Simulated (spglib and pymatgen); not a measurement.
```cif
data_As4Br4Cd4Hg4
_chemical_formula_sum 'Cd4 Hg4 As4 Br4'
_space_group_name_H-M_alt 'Pmma'
_space_group_IT_number 51
_space_group_name_Hall '-P 2a 2a'
_cell_length_a 11.06424
_cell_length_b 4.80486
_cell_length_c 10.21266
_cell_angle_alpha 90.000
_cell_angle_beta 90.000
_cell_angle_gamma 90.000
loop_
_space_group_symop_operation_xyz
  'x, y, z'
  '-x, -y, -z'
  '-x+1/2, -y, z'
  'x+1/2, y, -z'
  'x+1/2, -y, -z'
  '-x+1/2, y, z'
  '-x, y, -z'
  'x, -y, z'
loop_
_atom_site_label
_atom_site_type_symbol
_atom_site_symmetry_multiplicity
_atom_site_Wyckoff_symbol
_atom_site_fract_x
_atom_site_fract_y
_atom_site_fract_z
_atom_site_occupancy
Cd1 Cd 4 i 0.07733 0.00000 0.28056 1
Hg1 Hg 2 f 0.25000 0.50000 0.74039 1
Hg2 Hg 2 b 0.00000 0.50000 0.00000 1
As1 As 4 j 0.01996 0.50000 0.75027 1
Br1 Br 2 e 0.25000 0.00000 0.47483 1
Br2 Br 2 e 0.25000 0.00000 0.07516 1
```

Q: What layers does a cut along (100) meet, and what is the surface unit cell?

A: Surface mesh 4.805 Å × 10.213 Å, angle 90.0°, area 49.07 Å². The stacking repeats (up to a lateral shift) every 11.064 Å. Layers (atoms within 0.1 Å grouped), per mesh:

| layer | height (Å) | atoms | formal charge | gap to next (Å) |
|---|---|---|---|---|
| 1 | 0.00 | Br2 Hg | 0 | 1.91 |
| 2 | 1.91 | Cd | +2 | 0.63 |
| 3 | 2.55 | As | -3 | 0.22 |
| 4 | 2.77 | Hg | +2 | 0.22 |
| 5 | 2.99 | As | -3 | 0.63 |
| 6 | 3.62 | Cd | +2 | 1.91 |
| 7 | 5.53 | Br2 Hg | 0 | 1.91 |
| 8 | 7.44 | Cd | +2 | 0.63 |
| 9 | 8.08 | As | -3 | 0.22 |
| 10 | 8.30 | Hg | +2 | 0.22 |
| 11 | 8.52 | As | -3 | 0.63 |
| 12 | 9.15 | Cd | +2 | 1.91 |

With formal charges Cd +2, Hg +2, As -3, Br -1: the layers are charged, but a repeat unit that starts at layer 8 has no dipole, Tasker type II (non-polar for that cut).

Structure: Materials Project mp-569454, relaxed with DFT. Analysis: spglib and pymatgen, 0.01 Å.
